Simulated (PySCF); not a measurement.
Gas-phase reaction: SnH2F2 + 2 HF ⇌ SnH4 + 2 F2

Energies from PySCF, thermal terms from the rigid-rotor harmonic-oscillator model, ideal gas at 1 bar. † marks an energy on the PBE0/def2-TZVP geometry and frequencies; other levels use their own. CCSD(T) freezes the core. All species are closed-shell singlets. Sn: scalar-relativistic def2 core potential, no spin-orbit coupling. SnH2F2: computed as isolated molecules; such fragments, hydroxides, amides, oligomers or adducts are transient or little studied in the gas. CCSD(T) isn't extrapolated to the basis-set limit; its ΔH°(298 K) is 1098.2 kJ in def2-SVP and 1156.6 kJ in def2-TZVPP. The harmonic model lacks anharmonicity and excited electronic states, which grow with temperature; levels with a mode under 35 cm⁻¹ are left out.

ΔH° and ΔS° at 298 K: CCSD(T)/def2-SVP† 1098 kJ, -7 J/K; PBE/def2-SVP 1014 kJ, -7 J/K; PBE0/def2-SVP† 1075 kJ, -7 J/K; r2SCAN/def2-TZVP† 1139 kJ, -7 J/K; LDA/def2-TZVP† 1118 kJ, -7 J/K; ωB97X-V/def2-TZVP† 1140 kJ, -7 J/K.

With the heat capacities included, give log10 K (1 bar) at 1000, 1400, 1600, 1800, 2000 K from CCSD(T)/def2-SVP†, PBE/def2-SVP, PBE0/def2-SVP†, r2SCAN/def2-TZVP†, LDA/def2-TZVP†, ωB97X-V/def2-TZVP†.


```
T (K)  CCSD(T)/def2-SVP†  PBE/def2-SVP  PBE0/def2-SVP†  r2SCAN/def2-TZVP†  LDA/def2-TZVP†  ωB97X-V/def2-TZVP†
-----  -----------------  ------------  --------------  -----------------  --------------  ------------------
1000               -58.0         -53.5           -56.8              -60.1           -59.0               -60.2
1400               -41.6         -38.4           -40.8              -43.1           -42.3               -43.2
1600               -36.5         -33.7           -35.7              -37.8           -37.1               -37.9
1800               -32.5         -30.0           -31.8              -33.7           -33.1               -33.7
2000               -29.3         -27.0           -28.7              -30.4           -29.8               -30.4
```
